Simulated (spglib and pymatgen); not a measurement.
Space group Ibam (No. 72); a = 7.4691 Å, b = 9.6131 Å, c = 5.0241 Å, α = 90.00°, β = 90.00°, γ = 90.00°

| atom | site | symmetry | x | y | z |
|---|---|---|---|---|---|
| Dy | 8j | ..m | 0.3429 | 0.1447 | 0.0000 |
| Fe | 4a | 222 | 0.0000 | 0.0000 | 0.2500 |
| C | 8j | ..m | 0.1627 | 0.3718 | 0.0000 |
| C | 8j | ..m | 0.1649 | 0.0776 | 0.5000 |

Task: Which lines does a powder of this crystal give with Mo Kα radiation (λ = 0.71073 Å)?

Result: Simulated powder pattern, Mo Kα, λ = 0.71073 Å (kinematic, ideal powder, no thermal factors, no anomalous dispersion; the 30 strongest lines at most, above 1 %, up to 2θ = 45°):

```tsv
2θ (°)	d (Å)	I/Imax (%)	hkl
6.91	5.898	8.2	(110)
12.96	3.149	100	(121)
13.86	2.945	46	(130)
14.27	2.861	82	(211)
16.27	2.512	27	(002)
16.96	2.410	32	(310)
17.01	2.403	16	(040)
17.69	2.311	25	(112)
18.69	2.189	12	(231)
19.63	2.084	14	(202)
19.65	2.082	14	(141)
20.25	2.021	10	(240)
20.83	1.966	18	(330)
23.58	1.739	7.7	(312)
23.62	1.737	28	(042)
23.82	1.722	13	(411)
25.37	1.618	25	(251)
26.54	1.548	38	(332)
26.56	1.547	16	(123)
27.24	1.509	15	(213)
27.43	1.499	12	(402)
27.49	1.496	9.6	(161)+(152)
27.89	1.475	8.9	(440)
30.02	1.372	16	(521)
31.87	1.294	7.5	(451)
34.38	1.203	10	(370)
34.56	1.196	9.8	(253)
34.76	1.190	7.5	(172)
38.25	1.085	7.9	(372)
41.13	1.012	8.2	(642)
```

Coordinates from mp-1104250 of the Materials Project (computed, not measured). Analysis: spglib and pymatgen, 0.01 Å.
